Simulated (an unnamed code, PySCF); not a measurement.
Conformers of C4H10O (SMILES CCCCO), B3LYP-D3(BJ)/def2-TZVP minima from an xTB search, which can miss the lowest.
Conformer 1 (charge 0, multiplicity 1):
```xyz
15

C     -2.092     0.223    -0.153
C     -0.715     0.128     0.496
C      0.359    -0.383    -0.460
C      1.752    -0.437     0.152
O      2.236     0.840     0.563
H     -2.425    -0.751    -0.521
H     -2.080     0.909    -1.003
H     -2.842     0.584     0.554
H     -0.762    -0.537     1.365
H     -0.415     1.106     0.879
H      0.388     0.251    -1.356
H      0.098    -1.388    -0.811
H      2.453    -0.906    -0.549
H      1.741    -1.045     1.060
H      2.302     1.404    -0.215
```

Correlated levels freeze the cores. CBS: X⁻³ extrapolation of the correlation energy, Hartree–Fock from the larger set. MP2 and its Hartree–Fock in cc-pVTZ are density fitted. Rows in 6-31G* carry no dispersion term and start afresh at each structure (6-31G* with six Cartesian d functions).

The values were computed with the unnamed code (Gaussian basis) for Hartree–Fock, density functionals and correlated methods; PySCF for 6-31G* rows. Values without a source in brackets are computed.

Electronic energies of 4 conformers above conformer 1 (kcal/mol):

```json
[
 {"level": "PBE/def2-TZVPP", "conformer 1": "0.00", "conformer 2": "0.08", "conformer 3": "0.87", "conformer 4": "1.02"},
 {"level": "B3LYP/6-31G*", "conformer 1": "0.00", "conformer 2": "0.25", "conformer 3": "1.08", "conformer 4": "1.22"},
 {"level": "wB97M-V/def2-TZVPP", "conformer 1": "0.00", "conformer 2": "0.20", "conformer 3": "0.79", "conformer 4": "0.93"},
 {"level": "MP2/CBS(cc-pVDZ, cc-pVTZ) + ΔCCSD(T)/cc-pVDZ", "conformer 1": "0.00", "conformer 2": "0.22", "conformer 3": "0.84", "conformer 4": "0.98"}
]
```

Task: Give Boltzmann populations at 298.15 K for each level, counting each conformer once and leaving out zero-point, thermal and symmetry terms.

Result: 
Weights exp(−E/RT) with RT = 0.5925 kcal/mol, divided by their sum:
- PBE/def2-TZVPP: 44 %, 38 %, 10 %, 8 %
- B3LYP/6-31G*: 51 %, 34 %, 8 %, 7 %
- wB97M-V/def2-TZVPP: 46 %, 33 %, 12 %, 10 %
- MP2/CBS(cc-pVDZ, cc-pVTZ) + ΔCCSD(T)/cc-pVDZ: 47 %, 32 %, 11 %, 9 %
The share of conformer 1 runs from 44 to 51 % over these levels.

The unnamed code is a first-principles code.
